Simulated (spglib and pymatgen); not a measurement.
**ZrNbFe₄: one structure**

```yaml
crystal:
  lattice:
    - [4.92440, 0.00000, 0.00000]
    - [-2.46220, 4.26466, 0.00000]
    - [0.00000, 0.00000, 8.04650]
  atoms:
    - { symbol: Zr, position: [0.66667, 0.33333, 0.93342] }
    - { symbol: Zr, position: [0.33333, 0.66667, 0.06658] }
    - { symbol: Nb, position: [0.33333, 0.66667, 0.44424] }
    - { symbol: Nb, position: [0.66667, 0.33333, 0.55576] }
    - { symbol: Fe, position: [0.00000, 0.00000, 0.50000] }
    - { symbol: Fe, position: [0.00000, 0.00000, 0.00000] }
    - { symbol: Fe, position: [0.83212, 0.16788, 0.25540] }
    - { symbol: Fe, position: [0.16788, 0.83212, 0.74460] }
    - { symbol: Fe, position: [0.83212, 0.66424, 0.25540] }
    - { symbol: Fe, position: [0.16788, 0.33576, 0.74460] }
    - { symbol: Fe, position: [0.33576, 0.16788, 0.25540] }
    - { symbol: Fe, position: [0.66424, 0.83212, 0.74460] }
```

### Question
Compute the reciprocal basis b1, b2, b3 (a_i·b_j = 2π δ_ij).

### Answer
rows in 1/Å:
```
1.2759  0.7367  0.0000
0.0000  1.4733  0.0000
0.0000  0.0000  0.7809
```

Zone volume 1.468 Å⁻³.

### Question
How many irreducible k-points remain of a Γ-centred 12×12×6 mesh, with time reversal?

### Answer
100 of 864.

The structure is the DFT-relaxed one (GGA, GGA+U or r2SCAN) of Materials Project entry mp-1215290. By spglib and pymatgen, symprec 0.01 Å.
